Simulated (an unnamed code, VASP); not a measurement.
# BaCaAsF in two plane-wave programs, part 2 of 2

One calculation is typed for both programs; each brings its own data sets and cutoff. How far apart do they land? The cell is invented: As first built, before any earlier steps moved the atoms: it takes the BaCdAsF structure with some of its atoms replaced by other elements, volume scaled by an estimate. It may not be a known or stable phase. The cell comes out of the VASP series on this material, whose earlier steps may have relaxed, scaled or displaced it; both programs get it as it stands.

VASP 6.6.1 and the unnamed code.

So far: Set-up; VASP: relaxation of cell and atoms, PBE.

**3. The unnamed code: relaxation of cell and atoms, PBE**

Level of this step: the unnamed code beside VASP: Kohn-Sham DFT, plane waves, PBE (unnamed code).

The unnamed code runs on its default PAW (the set named soft_2) files.

The same cell, functional, mesh and smearing now go to the unnamed code, which takes its cutoff from its data sets.

Input file input.yaml:

```yaml
crystal:
  lattice:
    - [4.7553240964, 0.0, 0.0]
    - [0.0, 4.7553240964, 0.0]
    - [0.0, 0.0, 9.7256156973]
  atoms:
    - { symbol: Ba, position: [0.0, 0.5, 0.8645425976] }
    - { symbol: Ba, position: [0.5, 0.0, 0.1354574024] }
    - { symbol: As, position: [0.0, 0.5, 0.3235118332] }
    - { symbol: As, position: [0.5, 0.0, 0.6764881668] }
    - { symbol: Ca, position: [0.5, 0.5, 0.5] }
    - { symbol: Ca, position: [0.0, 0.0, 0.5] }
    - { symbol: F, position: [0.5, 0.5, 0.0] }
    - { symbol: F, position: [0.0, 0.0, 0.0] }
hamiltonian:
  xc: pbe
  pseudopotentials: { kind: paw }
kpoints:
  mp_grid: { grid: [6, 6, 3] }
scf:
  occupations: { method: fermi_dirac, width: 0.05 }
relax:
  f_tol: 0.01
  max_steps: 60
  cell: { stress_tol: 0.05 }
output:
  forces: true
  stress: true
  write_density: true
  write_potential: true
  elf: true
  volumetric_format: npy
```

Started as:

```console
$ dft run input.yaml --threads 4 --pin off --max-ram 9216MiB --backend cpu --events-out ev --progress --plain --runs-dir out
```

Numbers of over 12 decimals in the logs are rounded to 6 here.

The program printed:

```text
Engine: dft, aarch64-unknown-linux-gnu
Pseudopotentials: kind: paw
Pseudopotential: Ba, paw, valence charge 10, recommended cutoff 420 eV (normal), Ba.paw
Pseudopotential: As, paw, valence charge 15, recommended cutoff 420 eV (normal), As.paw
Pseudopotential: Ca, paw, valence charge 10, recommended cutoff 420 eV (normal), Ca.paw
Pseudopotential: F, paw, valence charge 7, recommended cutoff 420 eV (normal), F.paw
Functional definition: PBE
  parameter kappa = 0.804
  parameter beta = 0.066725
  exchange = pbe_x(kappa = kappa, mu = beta*pi^2/3)
  correlation = pbe_c(beta = beta)
Crystal: 8 atoms, lattice volume = 219.926 Å³
Basis set: ecut = 420 eV, 4241 PW (Γ), exchange–correlation on 64×64×144 points (8 copies of the dense FFT grid, shifted against one another)
Bands: 51, of which v1, the nominal top of the filled ones, is band 42 counted from 1 (41 counted from 0)
Symmetry: 16 space group operations
Space group: P4/nmm (ITA 129), of the structure as read, at distance tolerance 6.0e-5 Å
k-points: 20 of 108
Non-local potential: Ba, projectors of the file, l = 0: 3, l = 1: 2, l = 2: 2, l = 3: 2
Non-local potential: As, projectors of the file, l = 0: 2, l = 1: 2, l = 2: 3, l = 3: 1
Non-local potential: Ca, projectors of the file, l = 0: 3, l = 1: 2, l = 2: 2
Non-local potential: F, projectors of the file, l = 0: 2, l = 1: 2, l = 2: 1
PAW form: soft (Blöchl's): semilocal exchange-correlation on the pseudo side does not see the compensation charge
PAW one-centre angular grid: Ba, 194 points (default); XC on 64 Gauss nodes
PAW one-centre angular grid: As, 590 points (default); XC on 64 Gauss nodes
PAW one-centre angular grid: Ca, 110 points (default); XC on 64 Gauss nodes
PAW one-centre angular grid: F, 110 points (default); XC on 64 Gauss nodes
Initial density: superposition of atomic densities (neutral atoms: chi_scale 0, normalization atom), corrected by the library's trained network
Initial wavefunctions: pseudopotential atomic-orbital guess
Functional: x = pbe(κ = 0.804, μ = 0.219515), c = pbe(β = 0.066725)
SCF iter   1: F=—  HF=-26873.312013 eV  |F-HF|=—  |Δ(HF+E_count)|=         —  Δρ=1.43e-3  dr2=1.17e-2  ethr=1.77e-3  ⟨swp⟩=12.0  Hψ=5006  notcnv=0  defer=4
preconditioner: auto → Resta (q_TF=auto, 2.324 Å⁻¹)  ε∞=3.7  [insulator: Δε(μ)=1.421 eV  Ē_g=9.677 eV  σ=0.050 eV  W_gap=1.00  n_scr=46 (ndim 8)  ℏωp=15.8 eV  f_vac=0.003  D(μ)=0.00/eV (n_scr^D=0)  ε∞_Penn≈3.7]
SCF iter   2: F=—  HF=-26873.317440 eV  |F-HF|=—  |Δ(HF+E_count)|=   5.43e-3  Δρ=9.47e-4  dr2=2.51e-3  ethr=1.39e-5  ⟨swp⟩=2.1  Hψ=1553  notcnv=0  defer=18
SCF iter   3: F=—  HF=-26873.317434 eV  |F-HF|=—  |Δ(HF+E_count)|=   6.46e-6  Δρ=4.13e-4  dr2=5.22e-4  ethr=2.99e-6  ⟨swp⟩=2.0  Hψ=1371  notcnv=0  defer=18
SCF iter   4: F=—  HF=-26873.317811 eV  |F-HF|=—  |Δ(HF+E_count)|=   3.77e-4  Δρ=1.98e-4  dr2=1.54e-4  ethr=6.21e-7  ⟨swp⟩=2.0  Hψ=1579  notcnv=0  defer=18
SCF iter   5: F=—  HF=-26873.317834 eV  |F-HF|=—  |Δ(HF+E_count)|=   2.34e-5  Δρ=1.11e-4  dr2=4.66e-5  ethr=1.83e-7  ⟨swp⟩=2.0  Hψ=1541  notcnv=0  defer=18
SCF iter   6: F=—  HF=-26873.318168 eV  |F-HF|=—  |Δ(HF+E_count)|=   3.33e-4  Δρ=2.01e-5  dr2=9.65e-7  ethr=5.55e-8  ⟨swp⟩=2.0  Hψ=1297  notcnv=0  defer=18
SCF iter   7: F=—  HF=-26873.318168 eV  |F-HF|=—  |Δ(HF+E_count)|=   2.50e-7  Δρ=8.60e-6  dr2=2.18e-7  ethr=1.15e-9  ⟨swp⟩=2.0  Hψ=1781  notcnv=0  defer=18
SCF iter   8: F=-26873.318168 eV  HF=-26873.318168 eV  |F-HF|=1.42e-8  |Δ(HF+E_count)|=   3.63e-8  Δρ=2.61e-6  dr2=1.63e-8  ethr=1.19e-10  ⟨swp⟩=8.8  Hψ=7131  notcnv=0
SCF 1 converged in 8 iterations: F = -26873.318168 eV  dr2 = 1.63e-8
  greatest PAW one-centre occupation: 0.999 electrons in one spin orbital (limit 2), on the As atom at site 3 (counted from 0), in its partial waves of l = 2
relax step   1: F+E_penalty+E_count = -26873.31816803 eV  Δ(F+E_penalty+E_count) = +0.000e0 eV  max|allowed force component| = 9.372e-2 eV/Å  Δτ_max = 0.0000 Å  P = -0.262 GPa  Ω = 219.926 Å³  (8 SCF iters, dr2 threshold 1.00e-7 eV, accepted)
[...]
relax step   2: F+E_penalty+E_count = -26873.29017755 eV  Δ(F+E_penalty+E_count) = +2.799e-2 eV  max|allowed force component| = 4.088e-1 eV/Å  Δτ_max = 0.0926 Å  P = +0.394 GPa  Ω = 218.750 Å³  energy of the carried Pulay correction = +8.120e-4 eV  (7 SCF iters, dr2 threshold 5.49e-7 eV, rejected (line search))
[...]
relax step   3: F+E_penalty+E_count = -26873.32216105 eV  Δ(F+E_penalty+E_count) = -3.993e-3 eV  max|allowed force component| = 2.259e-2 eV/Å  Δτ_max = 0.0186 Å  P = +0.068 GPa  Ω = 218.021 Å³  energy of the carried Pulay correction = +1.317e-3 eV  (10 SCF iters, accepted)
[...]
relax step   4: F+E_penalty+E_count = -26873.32192967 eV  Δ(F+E_penalty+E_count) = +2.314e-4 eV  max|allowed force component| = 1.537e-2 eV/Å  Δτ_max = 0.0071 Å  P = -0.007 GPa  Ω = 218.721 Å³  energy of the carried Pulay correction = +8.318e-4 eV  (6 SCF iters, dr2 threshold 3.19e-8 eV, accepted)
[...]
relax step   5: F+E_penalty+E_count = -26873.32213661 eV  Δ(F+E_penalty+E_count) = -2.069e-4 eV  max|allowed force component| = 6.257e-3 eV/Å  Δτ_max = 0.0030 Å  P = -0.020 GPa  Ω = 218.589 Å³  energy of the carried Pulay correction = +9.228e-4 eV  (6 SCF iters, dr2 threshold 1.48e-8 eV, accepted)
[...]
relax step   6: F+E_penalty+E_count = -26873.32118570 eV  Δ(F+E_penalty+E_count) = +9.509e-4 eV  max|allowed force component| = 6.244e-3 eV/Å  Δτ_max = 0.0000 Å  P = -0.029 GPa  Ω = 218.589 Å³  stress off target by 3.80e-2 GPa  SCF on the basis re-selected at this cell (its energy is not comparable with the rows above)  (5 SCF iters)
basis re-selected at this cell: Δ(F+E_penalty+E_count) = +9.509e-4 eV, ΔP = -0.009 GPa vs the last step (what re-selecting the basis moved, of the pressure what is left beyond the Pulay correction that the steps carried, after the strain that the cell walked since its last selection, with what the two solves' SCF thresholds leave and, on support functions, any second-order correction that the steps lacked; it is no m [...]
SCF converged after 5 iterations
Free energy (F): -26873.321186 eV
Harris-Foulkes:  -26873.321186 eV  (|F-HF|=3.64e-11)
Internal energy: -26873.321186 eV  (E = F + TS)
E sigma→0 (E₀):  -26873.321186 eV
Entropy (-TS):   -0.000000 eV (-0.000 meV/atom)
Fermi energy:    7.513202 eV
--- Per-component energies (eV) ---
  E_band       = -959.397689
  E_kinetic    = 1514.509370
  E_local      = -7643.576474  (includes V_loc(G=0)·N_el)
  E_nonlocal   = -953.510683
  E_hartree    = 3486.579864
  E_xc         = -931.848080
  E_vxc        = -980.729697  (∫ρ·V_xc dr)
  E_paw        = -16239.865028  (= ΣΔE_a)
  E_vpaw       = 130.745703  (= ΣTr[D̂ρ^β])
  E_aug_tail   = 0.004106  (compensation charges beyond the density's cutoff)
  E_ewald      = -6105.614261
  E_smearing   = -0.000000  (= −TS)
  E_closure    = 0.000000  (closes the sum)
  Σ components = -26873.321186   (vs F -26873.321186, Δ=0.00e0)
--- Forces (eV/Å), atoms counted from 1 ---
  atom   1  Ba     0.00000000     0.00000000    -0.00084797
  atom   2  Ba     0.00000000     0.00000000     0.00084797
  atom   3  As     0.00000000     0.00000000     0.00624370
  atom   4  As     0.00000000     0.00000000    -0.00624370
  atom   5  Ca     0.00000000     0.00000000    -0.00000000
  atom   6  Ca     0.00000000     0.00000000     0.00000000
  atom   7  F      0.00000000     0.00000000    -0.00000000
  atom   8  F      0.00000000     0.00000000     0.00000000
  max |Σ_I F_I| component: 8.33e-17 eV/Å
--- Stress (GPa, compression-positive) ---
       -0.024879       0.000000       0.000000
        0.000000      -0.024879       0.000000
        0.000000       0.000000      -0.038015
  P = ⅓ Tr σ = -0.0293 GPa (-0.293 kbar)
--- Band table (eV; the first three rows and the last of 20) ---
  k-point 0: bands = [... 38 lower, 6.3898, 6.3898, 6.7433, 6.7433, 8.5073, 8.6660, 9.2143, 9.5626, ... 5 higher]
  k-point 1: bands = [... 38 lower, 6.3849, 6.3849, 6.7476, 6.7476, 8.7669, 9.1353, 9.2188, 9.7812, ... 5 higher]
  k-point 2: bands = [... 38 lower, 6.0648, 6.4216, 6.4623, 6.7268, 8.6017, 9.2567, 9.3052, 9.9314, ... 5 higher]
  k-point 19: bands = [... 38 lower, 6.1559, 6.1559, 6.4282, 6.4282, 8.3086, 8.3086, 9.5876, 9.5876, ... 5 higher]
--- Relaxed structure (5 steps of the walk, 4 accepted, 1 SCFs on fresh bases) ---
  F+E_penalty+E_count = -26873.32118570 eV   max|allowed force component| = 6.244e-3 eV/Å   (the final SCF, on the basis selected at the relaxed cell)
  cell:  # Å, volume = 218.5895 Å³
    - [4.758431, 0, 0.0]
    - [0, 4.758431, 0.0]
    - [0.0, 0.0, 9.653877]
  atoms:
    - { symbol: Ba, position: [0, 0.5, 0.866862] }
    - { symbol: Ba, position: [0.5, 0, 0.133138] }
    - { symbol: As, position: [0, 0.5, 0.322507] }
    - { symbol: As, position: [0.5, 0, 0.677493] }
    - { symbol: Ca, position: [0.5, 0.5, 0.5] }
    - { symbol: Ca, position: [0, 0, 0.5] }
    - { symbol: F, position: [0.5, 0.5, 0] }
    - { symbol: F, position: [0, 0, 0] }
```

The job ended after 24 s (4 threads of Arm Neoverse V1, shared host; peak memory 0.73 GiB; 91 s of CPU time).

**4. Differences**

Known differences besides the PAW data sets themselves: both relaxations stop at a tolerance, which leaves soft axes loose, and VASP keeps its plane-wave basis; the data sets hold 84 valence electrons in the unnamed code (default PAW (the set named soft_2) files) and 64 in VASP; the cutoff is 420 eV in the unnamed code and 520 eV in VASP; VASP leaves aspherical gradient terms in its spheres out (LASPH is not set), the unnamed code keeps them; the unnamed code adds a Pulay correction to the stress that steers its cell, VASP none. Total energies have different zeros and are not compared.

Both answers:

| quantity | unnamed code | VASP | difference |
| --- | --- | --- | --- |
| volume (Å³) | 218.59 | 220.78 | -0.99 % |
| edge a after relaxation, in the typed setting (Å) | 4.758 | 4.766 | -0.16 % |
| edge c after relaxation, in the typed setting (Å) | 9.654 | 9.721 | -0.69 % |

The walks stopped with -0.03 GPa left in the unnamed code and 0.00 GPa in VASP; each walk ends within a tolerance, so the volume difference is uncertain by about these residues over the bulk modulus, most in soft cells.

**5. Outcome**

| Quantity | Value |
| --- | --- |
| difference in volume (relaxation of cell and atoms, PBE) | -0.99 % |

In words: The difference in volume is -0.99 % (relaxation of cell and atoms, PBE), within the 1.2 % picked in this series as the mark of a large difference, as far as the stopping tolerances let one tell. Differences of this kind measure data sets and numerical settings, not the functional's error against experiment.

[Lines on the potential files, build, host, timing and source positions are cut from VASP's logs without a mark.]

[Logs are printed without paths, hosts, clocks, repeated set-up lines and the standing remarks that a program may print on its own settings, such as how far it seeks lower states.]

[Hosts, paths, dates, database ids (printed as entryN), source tags and the programs' standing remarks are cut or masked in the printed files.]
